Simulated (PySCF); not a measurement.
Gas-phase reaction: 2 GeH4 + NH → Ge2H6 + NH3

Energies from PySCF, thermal terms from the rigid-rotor harmonic-oscillator model, ideal gas at 1 bar. † marks an energy on the PBE0/def2-TZVP geometry and frequencies; other levels use their own. MP2 freezes the core. 6-31G* has spherical d functions here. Open shells (unrestricted): NH (multiplicity 3); the rest are closed-shell singlets. B3LYP is the form with VWN-RPA correlation. Ge: all electrons, no relativistic terms. MP2 isn't extrapolated to the basis-set limit; its ΔH°(298 K) is -390.5 kJ in def2-SVP and -432.2 kJ in def2-TZVPP. The harmonic model lacks anharmonicity and excited electronic states, which grow with temperature; levels with a mode under 35 cm⁻¹ are left out. Internal rotation in Ge2H6 is treated as a harmonic vibration of one conformer, which makes the entropy rough.

ΔH° and ΔS° at 298 K: B3LYP/6-31G* -377 kJ, -123 J/K; B3LYP/def2-TZVP† -394 kJ, -123 J/K; HF/def2-TZVP† -223 kJ, -123 J/K; MP2/def2-SVP† -390 kJ, -123 J/K.

Q: With the heat capacities included, give log10 K (1 bar) at 1000, 1400, 1600, 1800, 2500 K from B3LYP/6-31G*, B3LYP/def2-TZVP†, HF/def2-TZVP†, MP2/def2-SVP†.

A: 
| T (K) | B3LYP/6-31G* | B3LYP/def2-TZVP† | HF/def2-TZVP† | MP2/def2-SVP† |
|---|---|---|---|---|
| 1000 | 13.3 | 14.2 | 5.2 | 14.0 |
| 1400 | 7.7 | 8.3 | 1.9 | 8.2 |
| 1600 | 6.0 | 6.5 | 0.9 | 6.4 |
| 1800 | 4.6 | 5.1 | 0.1 | 5.0 |
| 2500 | 1.6 | 2.0 | -1.6 | 1.9 |
